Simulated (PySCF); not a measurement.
Gas-phase reaction: 3 InHCl2 → 2 InCl2 + InH3 + 2 Cl

Energies from PySCF, thermal terms from the rigid-rotor harmonic-oscillator model, ideal gas at 1 bar. † marks an energy on the PBE0/def2-TZVP geometry and frequencies. MP2 and CCSD(T) freeze the core. Open shells (unrestricted): InCl2 (multiplicity 2), Cl (multiplicity 2, electronic degeneracy 6); the rest are closed-shell singlets. Spin-orbit splitting is ignored; it lowers the true energy and changes the entropy of Cl. In: scalar-relativistic def2 core potential, no spin-orbit coupling. InHCl2, InCl2, InH3: computed as isolated molecules; such fragments, hydroxides, amides, oligomers or adducts are transient or little studied in the gas. MP2 isn't extrapolated to the basis-set limit; its ΔH°(298 K) is 749.8 kJ in def2-SVP and 801.5 kJ in def2-TZVPP. CCSD(T) isn't extrapolated to the basis-set limit; its ΔH°(298 K) is 717.5 kJ in def2-SVP and 757.8 kJ in def2-TZVPP. The harmonic model lacks anharmonicity and excited electronic states, which grow with temperature; levels with a mode under 35 cm⁻¹ are left out. Soft modes under 120 cm⁻¹ make the harmonic entropy rough for InHCl2, InCl2.

ΔH° and ΔS° at 298 K: CCSD(T)/def2-SVP† 718 kJ, 253 J/K; CCSD(T)/def2-TZVPP† 758 kJ, 253 J/K; MP2/def2-SVP† 750 kJ, 253 J/K.

### Question
With the heat capacities included, give log10 K (1 bar) at 500, 600, 1000, 1400, 2500 K from CCSD(T)/def2-SVP†, CCSD(T)/def2-TZVPP†, MP2/def2-SVP†.

### Answer
| T (K) | CCSD(T)/def2-SVP† | CCSD(T)/def2-TZVPP† | MP2/def2-SVP† |
|---|---|---|---|
| 500 | -61.7 | -66.0 | -65.1 |
| 600 | -49.3 | -52.8 | -52.1 |
| 1000 | -24.4 | -26.5 | -26.1 |
| 1400 | -13.7 | -15.3 | -15.0 |
| 2500 | -2.1 | -3.0 | -2.8 |
